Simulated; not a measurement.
A run for the program: R-r2SCAN/def2-TZVPPD on CH2O2 (SMILES O=CO). Files ending in .json are basis or fitting sets from the Basis Set Exchange.

Input for the program:
```yaml
crystal:
  periodic: [false, false, false]
  atoms:
    - {symbol: O, position_ang: [-0.19918489, -0.73926375, 3.53122570]}
    - {symbol: C, position_ang: [0.00232117, 0.38698076, 3.88914991]}
    - {symbol: O, position_ang: [0.12675360, 0.77612800, 5.16751812]}
    - {symbol: H, position_ang: [0.11157689, 1.24715942, 3.21839596]}
    - {symbol: H, position_ang: [0.02443199, -0.01067434, 5.72887118]}
basis:
  gaussian:
    orbitals: def2-TZVPPD.json
hamiltonian:
  xc: {name: r2SCAN}
scf: {lower_state_search: off}
```

The head of its log:

```
Functional definition: r2SCAN
[...]
these checks for a lower state are left out or cut short: stability, starts, cluster_reference, orbital_swaps, neighbouring_geometries, increment
integrals: 0.04 GiB planned
660 factors; their error is unknown
mean field: 0.46 GiB planned
mean field evaluation 1: about -5158.2008 eV, gradient 5.8e1 eV
mean field evaluation 2: about -5146.4359 eV, gradient 9.8e1 eV
```

Q: Predict the final total energy.

A: -189.7536 hartree.
